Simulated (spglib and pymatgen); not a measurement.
Simulated powder pattern, Fe Kα, λ = 1.93735 Å (kinematic, ideal powder, no thermal factors, no anomalous dispersion; the 14 strongest lines at most, above 1 %, up to 2θ = 90°):

```json
[
 {"2θ (°)": "38.83", "I/Imax (%)": "18"},
 {"2θ (°)": "43.88", "I/Imax (%)": "25"},
 {"2θ (°)": "44.42", "I/Imax (%)": "21"},
 {"2θ (°)": "45.37", "I/Imax (%)": "100"},
 {"2θ (°)": "46.03", "I/Imax (%)": "9.9"},
 {"2θ (°)": "47.92", "I/Imax (%)": "12"},
 {"2θ (°)": "55.18", "I/Imax (%)": "30"},
 {"2θ (°)": "56.98", "I/Imax (%)": "17"},
 {"2θ (°)": "58.77", "I/Imax (%)": "12"},
 {"2θ (°)": "59.36", "I/Imax (%)": "7.8"},
 {"2θ (°)": "59.98", "I/Imax (%)": "8.7"},
 {"2θ (°)": "73.43", "I/Imax (%)": "10"},
 {"2θ (°)": "83.34", "I/Imax (%)": "12"},
 {"2θ (°)": "84.78", "I/Imax (%)": "10.0"}
]
```

### Question
Pick the candidate that matches the pattern.
A) TmBRh3, Pm-3m (No. 221), a = b = c = 4.1510 Å, α = β = γ = 90.00°
B) TmInRh, P-62m (No. 189), a = b = 7.4109 Å, c = 3.8823 Å, α = β = 90.00°, γ = 120.00°
C) TmB2Rh3, P6/mmm (No. 191), a = b = 5.3421 Å, c = 3.1401 Å, α = β = 90.00°, γ = 120.00°
D) Tm3Ga8Rh3, Immm (No. 71), a = 4.1831 Å, b = 9.9100 Å, c = 12.1842 Å, α = β = γ = 90.00°

### Answer
D, Tm3Ga8Rh3, Immm (No. 71), a = 4.1831 Å, b = 9.9100 Å, c = 12.1842 Å, α = β = γ = 90.00°

Other candidates: TmInRh, DFT-relaxed, Materials Project mp-21232; TmB2Rh3, DFT-relaxed, Materials Project mp-1076960; TmBRh3, DFT-relaxed, Materials Project mp-5438.

The structure is the DFT-relaxed one (GGA, GGA+U or r2SCAN) of Materials Project entry mp-1104655. By spglib and pymatgen, symprec 0.01 Å.
